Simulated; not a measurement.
# Ba3PN (model cell, started as antiperovskite): following an unstable mode, part 2 of 3

Aim: this structure of Ba3PN (model cell, started as antiperovskite) is to be tested for unstable modes, and one is followed downhill.

DFT PBEsol, scalar-relativistic, plane waves, PAW; PAW set soft_1.

So far, highest frequency on the path or at a solved wavevector (cm⁻¹): step 2 (the dispersion) 376. Also lowest frequency on the path (cm⁻¹): step 2 -227.

The structure was built from a prototype and need not be the compound's stable phase.

## Step 6: Relaxation from the frozen mode

Starting from the lowest point found, all atoms and the cell are let go, so that strain and other modes of the same symmetry can join in.

The input, input.yaml:

```yaml
crystal:
  lattice:
    - [5.3115276496, 0.0, 0.0]
    - [0.0, 5.3115276496, 0.0]
    - [0.0, 0.0, 5.3115276496]
  atoms:
    - { symbol: P, position: [-0.0018454436, 0.0018454436, 0.0018454436] }
    - { symbol: "N", position: [0.4652167703, 0.5347832297, 0.5347832297] }
    - { symbol: Ba, position: [0.5017096882, 0.4982903118, -0.0005446585] }
    - { symbol: Ba, position: [0.5017096882, -0.0005446585, 0.4982903118] }
    - { symbol: Ba, position: [0.0005446585, 0.4982903118, 0.4982903118] }
kpoints:
  mp_grid: { grid: [8, 8, 8] }
hamiltonian:
  xc: pbesol
  pseudopotentials: { kind: paw, paw: { folder: soft_1 }, xc_functional: pbe }
scf:
  occupations: { method: methfessel_paxton, width: 0.2 }
output:
  forces: true
  stress: true
  eigenvalues: true
  write_density: true
  write_potential: true
  elf: true
  volumetric_format: npy
relax:
  adjacent_minimum: "off"
  f_tol: 0.002
  max_steps: 120
  cell: { stress_tol: 0.03 }
```

Run with:

```console
> dft run input.yaml --threads 4 --pin off --max-ram 16384MiB --backend cpu --events-out ev --progress --plain --runs-dir out
```

Numbers of over 12 decimals in the logs are rounded to 6 here.

Log:

```text
[...]
Crystal: 5 atoms, lattice volume = 149.851 Å³
Basis set: ecut = 420 eV, 2945 PW (Γ), exchange–correlation on 72×72×72 points (8 copies of the dense FFT grid, shifted against one another)
Bands: 25, of which v1, the nominal top of the filled ones, is band 20 counted from 1 (19 counted from 0)
Symmetry: 6 space group operations
[...]
k-points: 65 of 512 (time reversal used)
[...]
SCF iter   1: F=—  HF=-18710.717882 eV  |F-HF|=—  |Δ(HF+E_count)|=         —  Δρ=2.34e-2  dr2=1.85e0  ethr=3.10e-3  ⟨swp⟩=8.4  Hψ=9037  notcnv=0
[...]
SCF iter   8: F=-18710.308577 eV  HF=-18710.308577 eV  |F-HF|=8.88e-9  |Δ(HF+E_count)|=   1.72e-7  S|Δr|=    0.00e0  Δρ=6.27e-6  dr2=8.87e-8  ethr=2.50e-10  ⟨swp⟩=15.4  Hψ=14757  notcnv=0
SCF 1 converged in 8 iterations: F = -18710.308577 eV  dr2 = 8.87e-8
[...]
relax step   1: F+E_penalty+E_count = -18710.30857694 eV  Δ(F+E_penalty+E_count) = +0.000e0 eV  max|allowed force component| = 1.504e-1 eV/Å  Δτ_max = 0.0000 Å  P = -0.341 GPa  Ω = 149.851 Å³  (8 SCF iters, dr2 threshold 1.00e-7 eV, accepted)
Crystal: 5 atoms, lattice volume = 146.233 Å³
Basis set: ecut = 420 eV, 2873 PW (Γ), exchange–correlation on 72×72×72 points (8 copies of the dense FFT grid, shifted against one another)
[...]
SCF iter   6: F=-18710.160828 eV  HF=-18710.160828 eV  |F-HF|=1.79e-8  |Δ(HF+E_count)|=   2.80e-6  S|Δr|=    0.00e0  Δρ=1.15e-5  dr2=2.17e-7  ethr=1.25e-9  ⟨swp⟩=15.9  Hψ=14599  notcnv=0
SCF 2 converged in 6 iterations: F = -18710.160828 eV  dr2 = 2.17e-7
relax step   2: F+E_penalty+E_count = -18710.16082841 eV  Δ(F+E_penalty+E_count) = +1.477e-1 eV  max|allowed force component| = 8.659e-1 eV/Å  Δτ_max = 0.1626 Å  P = -1.173 GPa  Ω = 146.233 Å³  energy of the carried Pulay correction = +1.464e-3 eV  (6 SCF iters, dr2 threshold 5.00e-7 eV, rejected (line search))
Crystal: 5 atoms, lattice volume = 147.782 Å³
Basis set: ecut = 420 eV, 2921 PW (Γ), exchange–correlation on 72×72×72 points (8 copies of the dense FFT grid, shifted against one another)
[...]
SCF iter  10: F=-18710.331557 eV  HF=-18710.331557 eV  |F-HF|=1.09e-11  |Δ(HF+E_count)|=  2.91e-11  S|Δr|=    0.00e0  Δρ=3.72e-8  dr2=2.92e-12  ethr=1.00e-12  ⟨swp⟩=12.1  Hψ=9705  notcnv=0
SCF 3 converged in 10 iterations: F = -18710.331557 eV  dr2 = 2.92e-12
relax step   3: F+E_penalty+E_count = -18710.33155714 eV  Δ(F+E_penalty+E_count) = -2.298e-2 eV  max|allowed force component| = 9.034e-2 eV/Å  Δτ_max = 0.0381 Å  P = -0.154 GPa  Ω = 147.782 Å³  energy of the carried Pulay correction = +8.329e-4 eV  (10 SCF iters, accepted)
[... from here on, the SCF cycles and remarks between the steps are left out ...]
relax step   4: F+E_penalty+E_count = -18710.34252130 eV  Δ(F+E_penalty+E_count) = -1.096e-2 eV  max|allowed force component| = 1.116e-1 eV/Å  Δτ_max = 0.0358 Å  P = +0.009 GPa  Ω = 146.732 Å³  energy of the carried Pulay correction = +1.260e-3 eV  (6 SCF iters, dr2 threshold 5.00e-7 eV, accepted)
relax step   5: F+E_penalty+E_count = -18710.36345039 eV  Δ(F+E_penalty+E_count) = -2.093e-2 eV  max|allowed force component| = 1.582e-1 eV/Å  Δτ_max = 0.1079 Å  P = +0.325 GPa  Ω = 145.775 Å³  energy of the carried Pulay correction = +1.652e-3 eV  (7 SCF iters, dr2 threshold 5.00e-7 eV, accepted)
relax step   6: F+E_penalty+E_count = -18710.36902335 eV  Δ(F+E_penalty+E_count) = -5.573e-3 eV  max|allowed force component| = 9.661e-2 eV/Å  Δτ_max = 0.0304 Å  P = -0.437 GPa  Ω = 148.830 Å³  energy of the carried Pulay correction = +4.094e-4 eV  (6 SCF iters, dr2 threshold 5.00e-7 eV, accepted)
relax step   7: F+E_penalty+E_count = -18710.37584466 eV  Δ(F+E_penalty+E_count) = -6.821e-3 eV  max|allowed force component| = 4.537e-2 eV/Å  Δτ_max = 0.1176 Å  P = +0.266 GPa  Ω = 147.925 Å³  energy of the carried Pulay correction = +7.748e-4 eV  (7 SCF iters, dr2 threshold 5.00e-7 eV, accepted)
relax step   8: F+E_penalty+E_count = -18710.37764662 eV  Δ(F+E_penalty+E_count) = -1.802e-3 eV  max|allowed force component| = 6.176e-2 eV/Å  Δτ_max = 0.0266 Å  P = -0.027 GPa  Ω = 149.182 Å³  energy of the carried Pulay correction = +2.680e-4 eV  (6 SCF iters, dr2 threshold 4.36e-7 eV, accepted)
relax step   9: F+E_penalty+E_count = -18710.37887003 eV  Δ(F+E_penalty+E_count) = -1.223e-3 eV  max|allowed force component| = 2.966e-2 eV/Å  Δτ_max = 0.0119 Å  P = -0.079 GPa  Ω = 148.971 Å³  energy of the carried Pulay correction = +3.528e-4 eV  (6 SCF iters, dr2 threshold 2.38e-7 eV, accepted)
relax step  10: F+E_penalty+E_count = -18710.37914740 eV  Δ(F+E_penalty+E_count) = -2.774e-4 eV  max|allowed force component| = 9.585e-4 eV/Å  Δτ_max = 0.0034 Å  P = +0.002 GPa  Ω = 148.788 Å³  energy of the carried Pulay correction = +4.263e-4 eV  (5 SCF iters, dr2 threshold 5.50e-8 eV, accepted)
relax step  11: F+E_penalty+E_count = -18710.37933564 eV  Δ(F+E_penalty+E_count) = -1.882e-4 eV  max|allowed force component| = 1.121e-3 eV/Å  Δτ_max = 0.0000 Å  P = +0.002 GPa  Ω = 148.788 Å³  stress off target by 3.62e-2 GPa  SCF on the basis re-selected at this cell (its energy is not comparable with the rows above)  (7 SCF iters)
relax step  12: F+E_penalty+E_count = -18710.37934778 eV  Δ(F+E_penalty+E_count) = -1.215e-5 eV  max|allowed force component| = 6.626e-4 eV/Å  Δτ_max = 0.0008 Å  P = -0.002 GPa  Ω = 148.805 Å³  energy of the carried Pulay correction = -8.733e-6 eV  (6 SCF iters, dr2 threshold 3.28e-9 eV, accepted)
[...]
SCF iter   7: F=-18710.379367 eV  HF=-18710.379367 eV  |F-HF|=3.64e-12  |Δ(HF+E_count)|=  3.64e-12  S|Δr|=    0.00e0  Δρ=4.59e-8  dr2=3.09e-12  ethr=1.00e-12  ⟨swp⟩=6.4  Hψ=7723  notcnv=0
SCF 13 converged in 7 iterations: F = -18710.379367 eV  dr2 = 3.09e-12
relax step  13: F+E_penalty+E_count = -18710.37936740 eV  Δ(F+E_penalty+E_count) = -1.961e-5 eV  max|allowed force component| = 6.731e-4 eV/Å  Δτ_max = 0.0000 Å  P = -0.002 GPa  Ω = 148.805 Å³  stress off target by 3.03e-3 GPa  SCF on the basis re-selected at this cell (its energy is not comparable with the rows above)  (7 SCF iters)
[...]
SCF converged after 7 iterations
[...]
Free energy (F): -18710.379367 eV
[...]
Internal energy: -18710.379579 eV  (E = F + TS)
E sigma→0 (E₀):  -18710.379420 eV
Entropy (-TS):   0.000212 eV (0.042 meV/atom)
Fermi energy:    8.749171 eV
[...]
--- Forces (eV/Å), atoms counted from 1 ---
  atom   1  P     -0.00039490     0.00039490     0.00039490
  atom   2  N      0.00067313    -0.00067313    -0.00067313
  atom   3  Ba    -0.00008089     0.00008089     0.00011629
  atom   4  Ba    -0.00008089     0.00011629     0.00008089
  atom   5  Ba    -0.00011629     0.00008089     0.00008089
  max |Σ_I F_I| component: 1.60e-7 eV/Å
--- Stress (GPa, compression-positive) ---
       -0.002448      -0.000579      -0.000579
       -0.000579      -0.002448       0.000579
       -0.000579       0.000579      -0.002448
  P = ⅓ Tr σ = -0.0024 GPa (-0.024 kbar)
--- Band table (eV; the first three rows and the last of 65) ---
  k-point 0: bands = [... 16 lower, 7.6247, 8.0423, 8.1268, 8.1268, 9.2105, 9.2105, 9.5140, 9.7887, ... 1 higher]
  k-point 1: bands = [... 16 lower, 7.5869, 7.9411, 8.0702, 8.1786, 9.2092, 9.2620, 9.7154, 9.9922, ... 1 higher]
  k-point 2: bands = [... 16 lower, 7.5072, 7.6716, 7.9445, 8.2510, 9.4461, 9.5322, 9.8782, 10.5224, ... 1 higher]
  k-point 64: bands = [... 16 lower, 6.2267, 7.6910, 7.7755, 7.7755, 10.2839, 10.4979, 10.4979, 10.7729, ... 1 higher]
--- Relaxed structure (11 steps of the walk, 10 accepted, 2 SCFs on fresh bases) ---
  F+E_penalty+E_count = -18710.37936740 eV   max|allowed force component| = 6.731e-4 eV/Å   (the final SCF, on the basis selected at the relaxed cell)
  cell:  # Å, volume = 148.8049 Å³
    - [5.300595, -0.088172, -0.088172]
    - [-0.088172, 5.300595, 0.088172]
    - [-0.088172, 0.088172, 5.300595]
  atoms:
    - { symbol: P, position: [-0.032065, 0.032065, 0.032065] }
    - { symbol: N, position: [0.463921, 0.536079, 0.536079] }
    - { symbol: Ba, position: [0.517479, 0.482521, -0.000520301] }
    - { symbol: Ba, position: [0.517479, -0.000520301, 0.482521] }
    - { symbol: Ba, position: [0.000520301, 0.482521, 0.482521] }
```

The job ended after 82 s (4 threads of Arm Neoverse V2, shared host; peak memory 0.56 GiB).

Relaxation path:

```
step  energy less that of the first step (eV)  largest force component (eV/Å)  pressure (GPa)  volume (Å³)
   1                                   0.0000                          0.1504           -0.34       149.85
   2                                   0.1477                          0.8659           -1.17       146.23
   3                                  -0.0230                          0.0903           -0.15       147.78
   4                                  -0.0339                          0.1116            0.01       146.73
   5                                  -0.0549                          0.1582            0.32       145.77
   6                                  -0.0604                          0.0966           -0.44       148.83
   7                                  -0.0673                          0.0454            0.27       147.93
   8                                  -0.0691                          0.0618           -0.03       149.18
   9                                  -0.0703                          0.0297           -0.08       148.97
  10                                  -0.0706                          0.0010            0.00       148.79
 11*                                  -0.0708                          0.0011            0.00       148.79
  12                                  -0.0708                          0.0007            0.00       148.80
 13*                                  -0.0708                          0.0007            0.00       148.80
```

Relaxation steps marked * repeat the geometry before them on a plane-wave basis chosen anew for their cell, so energy and pressure can jump there. Relaxation step 2 was tried and not accepted.

The run keeps the 6 symmetry operations that it works with, so distortions that break them were not tested.

| conventional cell, symmetrised | before | after | change |
| --- | --- | --- | --- |
| a (Å) | 7.512 | 7.371 | -1.9 % |
| b (Å) | 7.512 | 7.371 | -1.9 % |
| c (Å) | 9.200 | 9.486 | +3.1 % |
| volume (Å³/atom) | 29.97 | 29.76 | -0.7 % |

The atoms that moved most (Å, as changes of fractional coordinates times the final cell):

| atom | dx | dy | dz | length |
| --- | --- | --- | --- | --- |
| P1 | -0.166 | 0.166 | 0.166 | 0.287 |
| Ba5 | 0.003 | -0.085 | -0.085 | 0.120 |
| Ba3 | 0.085 | -0.085 | -0.003 | 0.120 |
| Ba4 | 0.085 | -0.003 | -0.085 | 0.120 |
| N2 | -0.007 | 0.007 | 0.007 | 0.012 |

Final coordinates:

```xyz
5
Lattice="5.3006 -0.0882 -0.0882 -0.0882 5.3006 0.0882 -0.0882 0.0882 5.3006" Properties=species:S:1:pos:R:3 pbc="T T T"
P    -0.1756    0.1756    0.1756
N     2.3645    2.8479    2.8479
Ba    2.7004    2.5120   -0.0058
Ba    2.7004   -0.0058    2.5120
Ba   -0.0823    2.6001    2.6001
```

Numbers from this step:

```yaml
pressure: -0.002448 GPa
volume_per_atom: 29.76 Å³
gap_on_the_k_mesh: 0.9261 eV
```

Electrostatic potential energy in the ac plane at fractional y = 0.032, with atoms of P and Ba within 0.2 Å of it. With pseudopotentials it is smooth inside the atoms' cores, unlike the true potential.

Values in eV, 15 rows by 15 columns, each cell a mean:
```
-34 -14   5  11  12  12  11  11  11  12  12   9  -2 -25 -37
 -7   4  10  12  12  11  11  10  11  11  12  11   7  -2 -10
  8  11  12  12  12  10   9   9   9  10  11  11  11   9   8
 12  12  12  12  10   9   7   5   5   6   9  10  11  12  12
 12  12  12  10   9   5   0  -5  -6  -2   4   8  10  11  12
 12  11  11   9   6  -2 -18 -31 -33 -22  -5   5   9  10  11
 11  11  10   8   3 -12 -36 -45 -45 -40 -15   1   7  10  11
 11  11  10   7   2 -18 -41 -45 -45 -43 -20   0   7  10  11
 12  11  10   8   3 -14 -37 -45 -45 -38 -14   2   8  10  11
 12  12  11   9   6  -4 -20 -32 -32 -20  -3   6   9  11  12
 11  11  12  11   9   5  -1  -6  -5   0   5   9  11  11  10
  2   7  10  11  10   8   6   5   5   7   9  10   9   6   1
-23  -7   7  11  12  10   9   9   9  10  11  10   4 -12 -26
-39 -24   2  10  12  11  11  10  11  11  12   9  -6 -32 -40
-40 -27   0  10  12  12  11  11  11  12  12   8 -10 -36 -40
```
Columns run along a (5.3 Å; values clipped at the 3rd and 97th percentile), rows up along c (5.3 Å). Atoms in or near the plane, at fractional coordinates: P at (0.97, 0.03), Ba at (0.52, 0.48).

ELF in the ac plane at fractional y = 0.032, with atoms of P and Ba within 0.2 Å of it. It is the smooth field of the valence electrons, not physical close to the nuclei.

Ten even steps from '_' (0.01) to '@' (0.86), each cell a mean:
```
++@@@@%%**--..__::++##@@@@##--
@@@@@@##++..____..::**%%@@@@@@
@@@@##++::________..::++%%@@@@
%%##++::__..::----::..::==##%%
++==::__..==##@@@@##==....--++
....____--%%@@@@@@@@%%==____..
______..**@@%%----##@@**..____
....__..**@@**____++@@**..__..
==::....++@@%%----%%@@++....--
##**--..--%%@@@@@@@@##::..==**
@@%%**::..==##%%%%**::::==##%%
@@@@%%++....::----....==%%@@@@
##@@@@%%==..______..==%%@@@@##
::##@@%%**::____..--##@@@@++..
__##@@@@##--..__::++%%@@@@==__
```
Columns run along a (5.3 Å), rows up along c (5.3 Å). Atoms in or near the plane, at fractional coordinates: P at (0.97, 0.03), Ba at (0.52, 0.48).

Valence density in the ac plane at fractional y = 0.032, with atoms of P and Ba within 0.2 Å of it. It is the smooth field of the valence electrons, not physical close to the nuclei.

Ten even steps from '_' (0.0 e/Å³) to '@' (1.3 e/Å³), each cell a mean:
```
====::..______________..--==--
--::..________________..::--==
....____________________....::
________________..____________
__________..::====--..________
__________--##@@@@%%==..______
________..**@@####@@**::______
________..##@@++++@@##::______
________..**@@####@@**::______
________..--##@@@@##--..______
....______..::====::..____....
--::..________....____....::--
====::..______________..--====
::==--..______________::====::
::==--..______________::==--..
```
Columns run along a (5.3 Å), rows up along c (5.3 Å). Atoms in or near the plane, at fractional coordinates: P at (0.97, 0.03), Ba at (0.52, 0.48).

The distorted start has space group R3m; the relaxation ends in R3m.

## Step 7: The new phase in its own primitive cell

The relaxed structure is symmetrised, reduced to its primitive cell and relaxed tightly, as its phonons need.

The input, input.yaml:

```yaml
crystal:
  lattice:
    - [3.685739834, 2.1279628853, 3.1621116988]
    - [-3.685739834, 2.1279628853, 3.1621116988]
    - [0.0, -4.2559257706, 3.1621116988]
  atoms:
    - { symbol: P, position: [0.9679354786, 0.9679354786, 0.9679354786] }
    - { symbol: "N", position: [0.4639209233, 0.4639209233, 0.4639209233] }
    - { symbol: Ba, position: [0.5174793292, 0.0005203013, 0.5174793292] }
    - { symbol: Ba, position: [0.0005203013, 0.5174793292, 0.5174793292] }
    - { symbol: Ba, position: [0.5174793292, 0.5174793292, 0.0005203013] }
kpoints:
  mp_grid: { grid: [6, 6, 6] }
hamiltonian:
  xc: pbesol
  pseudopotentials: { kind: paw, paw: { folder: soft_1 }, xc_functional: pbe }
scf:
  occupations: { method: fixed }
output:
  forces: true
  stress: true
  eigenvalues: true
relax:
  adjacent_minimum: "off"
  f_tol: 0.001
  max_steps: 60
  cell: { stress_tol: 0.01 }
```

Log:

```text
[...]
Crystal: 5 atoms, lattice volume = 148.805 Å³
Basis set: ecut = 420 eV, 2915 PW (Γ), exchange–correlation on 72×72×72 points (8 copies of the dense FFT grid, shifted against one another)
Bands: 25, of which v1, the nominal top of the filled ones, is band 20 counted from 1 (19 counted from 0)
Symmetry: 6 space group operations
[...]
k-points: 32 of 216 (time reversal used)
[...]
cell:  # Å, volume = 148.8106 Å³
    - [3.685748, 2.127968, 3.162218]
    - [-3.685748, 2.127968, 3.162218]
    - [0, -4.255936, 3.162218]
  atoms:
    - { symbol: P, position: [0.967835, 0.967835, 0.967835] }
    - { symbol: N, position: [0.464004, 0.464004, 0.464004] }
    - { symbol: Ba, position: [0.517483, 0.000530956, 0.517483] }
    - { symbol: Ba, position: [0.000530956, 0.517483, 0.517483] }
    - { symbol: Ba, position: [0.517483, 0.517483, 0.000530956] }
[key lines of the parts left out:]
SCF converged after 9 iterations
Free energy (F): -18710.379113 eV
Fermi energy:    8.275449 eV
P = ⅓ Tr σ = -0.0003 GPa (-0.003 kbar)
```

Run time: 15 s. Hardware: 4 threads; peak memory 0.47 GiB.

Little changed from the start: no atom moved by 0.005 Å and no cell edge by 0.1 %.

This step gave:

```yaml
pressure: -3.32e-4 GPa
gap_on_the_k_mesh: 0.9358 eV
direct_gap_on_mesh: 1.051 eV
```

The largest force component left is 0.80 meV/Å and the pressure is 0.000 GPa, within the tolerances set. The cell now holds 29.76 Å³/atom.

[end of part 2 of 3]

[Logs are printed without paths, hosts, clocks, repeated set-up lines and the standing remarks that a program may print on its own settings, such as how far it seeks lower states.]

[Hosts, paths, dates, database ids (printed as entryN), source tags and the programs' standing remarks are cut or masked in the printed files.]
